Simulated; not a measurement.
Process, species as SMILES: C1CCCSCC1 → [CH]1CCCSCC1 + H atom (the C-H bond at the site shown breaks; other sites are not compared here)
Each molecule is optimised on its own at B3LYP-D3(BJ)/def2-TZVP, one conformer each, not searched for the lowest. Frequencies are from the program.
Geometry of the first species:
SMILES: C1CCSCCC1
```xyz
19

C     -0.1601    -1.7656     0.0728
C      0.8862    -1.2630    -0.9351
C      1.7815    -0.1335    -0.4123
C      1.1247     1.2326    -0.2499
S     -0.2944     1.3242     0.8900
C     -1.5291     0.4367    -0.1122
C     -1.5335    -1.0875     0.0226
H      0.2514    -1.6574     1.0786
H     -0.3187    -2.8366    -0.0764
H      0.4020    -0.9564    -1.8687
H      1.5399    -2.0974    -1.2004
H      2.6260    -0.0068    -1.0990
H      2.2053    -0.4402     0.5481
H      1.8482     1.9468     0.1468
H      0.7907     1.6171    -1.2172
H     -2.4999     0.8398     0.1779
H     -1.3621     0.7374    -1.1481
H     -2.1066    -1.4864    -0.8218
H     -2.0840    -1.3657     0.9248
```
Charge 0, spin multiplicity 1.

Property: bond dissociation energy (0 K, with B3LYP-D3(BJ) harmonic zero-point energies), in eV. Cores are frozen in the correlated levels unless marked. Open shells are spin-unrestricted. Spin-orbit coupling is left out. No relativistic terms. CBS(X,Y): correlation extrapolated as X^-3; Hartree-Fock from the larger set. The bracket is a focal-point correction in the basis named.

```
level           program  bond dissociation energy (eV)
--------------  -------  -----------------------------
HF/cc-pV(D+d)Z  unnamed                           2.97
```

Problem. Predict the RI-MP2/CBS(cc-pV(T+d)Z,cc-pV(Q+d)Z)+[CCSD(T)-MP2]/cc-pV(T+d)Z result.

Solution. 4.14 eV
